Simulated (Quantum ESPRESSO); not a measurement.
## Quadrupole interaction in ZnS

```xyz
6
Lattice="1.9031 1.0987 9.3519 -1.9031 1.0987 9.3519 0.0000 -2.1975 9.3519" Properties=species:S:1:pos:R:3 pbc="T T T"
Zn     0.0000     0.0000    28.0550
Zn     0.0000     0.0000     6.2361
Zn     0.0000     0.0000    12.4741
S      0.0000     0.0000     2.3363
S      0.0000     0.0000    14.8092
S      0.0000     0.0000     8.5672
```
The cell comes from the Materials Project (a computed structure). It is ZnS in R3m, a polytype of 9 double layers; whether this form has been observed was not checked. Stability against distortions was not tested.

Convention: |Vzz| is the largest principal value, η_Q = (Vxx − Vyy)/Vzz, |C_Q| = |eQVzz/h|. Cores are frozen. Against all-electron runs on small test molecules, this scheme's |Vzz| missed by −3 % on S.

Quadrupole moments taken as inputs (sizes, barn, from the tables of PySCF and pymatgen): ⁶⁷Zn 0.15, ³³S 0.0678.

Task: What do the calculations give at each independent site (field gradients by a PBE PAW density (pw.x of a modified build of Quantum ESPRESSO, JTH datasets) with the all-electron reconstruction of Petrilli and co-workers, 20 Ha, k-mesh 7×7×7 through Γ)?

Result: 
```csv
site,site symmetry,Vzz (a.u.),η_Q,∣C_Q∣ (MHz)
Zn1 (atom 1),3m,under 0.02,–,under 0.70 (⁶⁷Zn)
Zn2 (atom 2),3m,under 0.02,–,under 0.70 (⁶⁷Zn)
Zn3 (atom 3),3m,under 0.02,–,under 0.70 (⁶⁷Zn)
S1 (atom 4),3m,0.032,0.00,0.52 (³³S)
S2 (atom 5),3m,0.022,0.00,0.35 (³³S)
S3 (atom 6),3m,under 0.02,–,under 0.32 (³³S)
```
